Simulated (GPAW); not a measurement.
Consider K2PdO4 (P1).

```cif
data_structure
_symmetry_space_group_name_H-M 'P 1'
_symmetry_Int_Tables_number 1
_cell_length_a 5.3360
_cell_length_b 6.9247
_cell_length_c 7.3324
_cell_angle_alpha 87.699
_cell_angle_beta 73.295
_cell_angle_gamma 87.241
_cell_volume 259.10
loop_
_atom_site_label
_atom_site_type_symbol
_atom_site_fract_x
_atom_site_fract_y
_atom_site_fract_z
_atom_site_occupancy
Pd1 Pd 0.49455 0.06982 0.24805 1
Pd2 Pd 0.51015 0.57851 0.75718 1
K3 K 0.17802 0.00916 0.91524 1
K4 K 0.83426 0.50314 0.08847 1
K5 K 0.16667 0.63053 0.41684 1
K6 K 0.81555 0.12972 0.58203 1
O7 O 0.20637 0.24422 0.25454 1
O8 O 0.78131 0.74781 0.73575 1
O9 O 0.78219 0.89227 0.24407 1
O10 O 0.25131 0.39646 0.75033 1
O11 O 0.34217 0.99677 0.50694 1
O12 O 0.64365 0.50200 0.49641 1
O13 O 0.66101 0.14077 0.99063 1
O14 O 0.33277 0.63123 0.01352 1
```

Absorber: atom 6, with 5 O at 2.80 to 2.87 Å, 1 O at 2.93 Å, 1 O at 3.08 Å, 1 O at 3.39 Å and 1 O at 3.55 Å (9-fold, site symmetry 1). Method: GPAW, LDA, excited-electron core hole (neutral cell), 14-atom cell with 5.3 Å between holes, 4×3×3 k points, dipole transitions, Gaussian full width 0.9 eV up to 4 eV, rising linearly to 3.5 eV at 25 eV.

**Question.** Predict the near-edge structure at the K K edge.

Main maxima up to 30 eV above the zero (height): 0.1 eV (0.10), 3.2 eV (0.15), 8.0 eV (1.85) and 12.6 eV (2.10). A K edge sees empty p states on the absorber. The total-energy difference is 3608.85 eV. One term is added: -19.73 eV, since the hole is spin-paired here and a spin-polarised one costs that much less in the free atom (computed apart). The photon energy is then 3589.12 eV. The tabulated edge of the element is 3608.4 eV. The functional leaves an error in such absolute values: in the free atom LDA prices this hole 11.1 eV below PBE (computed apart), and PBE is itself good to a few eV.

The K K spectrum (energy from the lowest empty level; intensity scaled to a mean of 1 over the first 20 eV; polarised curves are means over the symmetry-equivalent atoms):

```
E (eV)  isotropic  ε ∥ x  ε ∥ y  ε ∥ z
  -2.0       0.00   0.00   0.00   0.00
  -1.5       0.00   0.00   0.00   0.00
  -1.0       0.00   0.00   0.00   0.00
  -0.5       0.03   0.04   0.03   0.02
   0.0       0.10   0.13   0.10   0.07
   0.5       0.06   0.09   0.06   0.04
   1.0       0.01   0.01   0.01   0.01
   1.5       0.00   0.00   0.00   0.00
   2.0       0.00   0.00   0.00   0.00
   2.5       0.04   0.02   0.03   0.06
   3.0       0.14   0.07   0.11   0.23
   3.5       0.12   0.06   0.09   0.19
   4.0       0.08   0.09   0.08   0.09
   4.5       0.22   0.30   0.19   0.18
   5.0       0.32   0.42   0.25   0.30
   5.5       0.45   0.40   0.39   0.56
   6.0       0.87   0.67   0.80   1.15
   6.5       1.33   1.15   1.29   1.57
   7.0       1.57   1.56   1.68   1.47
   7.5       1.74   2.11   1.85   1.27
   8.0       1.85   2.58   1.72   1.25
   8.5       1.71   2.36   1.45   1.32
   9.0       1.41   1.65   1.22   1.37
   9.5       1.22   1.09   1.11   1.44
  10.0       1.20   0.89   1.17   1.54
  10.5       1.32   0.96   1.35   1.65
  11.0       1.53   1.15   1.61   1.82
  11.5       1.78   1.40   1.90   2.03
  12.0       1.99   1.66   2.14   2.18
  12.5       2.10   1.85   2.27   2.16
  13.0       2.06   1.92   2.26   1.98
  13.5       1.91   1.87   2.12   1.73
  14.0       1.71   1.73   1.89   1.50
  14.5       1.50   1.56   1.63   1.32
  15.0       1.31   1.36   1.38   1.20
  15.5       1.15   1.19   1.15   1.11
  16.0       1.02   1.05   0.97   1.04
  16.5       0.92   0.96   0.84   0.97
  17.0       0.86   0.90   0.75   0.91
  17.5       0.81   0.86   0.71   0.86
  18.0       0.79   0.84   0.71   0.82
  18.5       0.78   0.82   0.71   0.80
  19.0       0.78   0.82   0.72   0.79
  19.5       0.78   0.82   0.74   0.79
  20.0       0.80   0.82   0.76   0.81
  20.5       0.81   0.83   0.78   0.82
  21.0       0.84   0.86   0.82   0.84
  21.5       0.86   0.89   0.86   0.84
  22.0       0.89   0.94   0.89   0.85
  22.5       0.92   0.99   0.93   0.86
  23.0       0.95   1.03   0.96   0.87
  23.5       0.98   1.06   0.99   0.88
  24.0       0.99   1.08   1.01   0.90
  24.5       1.01   1.08   1.04   0.90
  25.0       1.01   1.07   1.06   0.91
  25.5       1.02   1.05   1.08   0.92
  26.0       1.02   1.03   1.09   0.94
  26.5       1.03   1.02   1.09   0.97
  27.0       1.04   1.01   1.10   1.01
  27.5       1.06   1.01   1.10   1.06
  28.0       1.07   1.02   1.10   1.11
  28.5       1.10   1.04   1.10   1.15
  29.0       1.11   1.06   1.10   1.18
  29.5       1.13   1.09   1.10   1.19
  30.0       1.14   1.11   1.10   1.20
  30.5       1.14   1.13   1.10   1.20
  31.0       1.15   1.14   1.09   1.21
  31.5       1.15   1.15   1.08   1.22
  32.0       1.16   1.17   1.07   1.24
```

The unit cell's mesh shows no gap over 0.35 eV. That is right for a metallic compound; for a small-gap or correlated insulator it would be the fault of the functional or of the assumed magnetic order, and the hole would be screened too well. The crystal has 4 inequivalent K sites and not all are shown here, while a measurement adds them all. The holes are only 5.3 Å apart, so the shape is probably not converged with cell size; no larger cell was run here. The mesh is coarse (0.31 Å⁻¹ between points), so small maxima may be mesh ripples. Lifetime broadening is put in by hand, and intensities beyond about 20 eV depend on it and on the partial waves. The structure is a computed Materials Project entry and may be a hypothetical form.

Wall times in the study that this comes from, which may hold more runs than are used here (GPAW, LDA, K2PdO4, 14 atoms, cutoff 500 eV), all on 2 MPI ranks of Arm Neoverse N1, shared host:

| run | k-mesh | spectrum's k-mesh | empty bands | core hole | wall time |
| --- | --- | --- | --- | --- | --- |
| SCF | 3×2×2 | – | – | – | 3.4 min |
| core-level spectrum | 3×3×3 | 4×3×3 | 167 | XCH | 18 min |

[Banner, clock and machine lines of the logs are left out without a mark of their own.]

[Logs are printed without paths, hosts, clocks, repeated set-up lines and the standing remarks that a program may print on its own settings, such as how far it seeks lower states.]

[Hosts, paths, dates, database ids (printed as entryN), source tags and the programs' standing remarks are cut or masked in the printed files.]

[Lists of maxima count a maximum above −3 eV only where it reaches 4 % of the highest in the window and stands out from its surroundings by 2 % of it (1.5 % where it reaches 55 %); shoulders and weaker maxima are passed over, and of the rest the first, up to two pre-edge ones and the few strongest are named.]
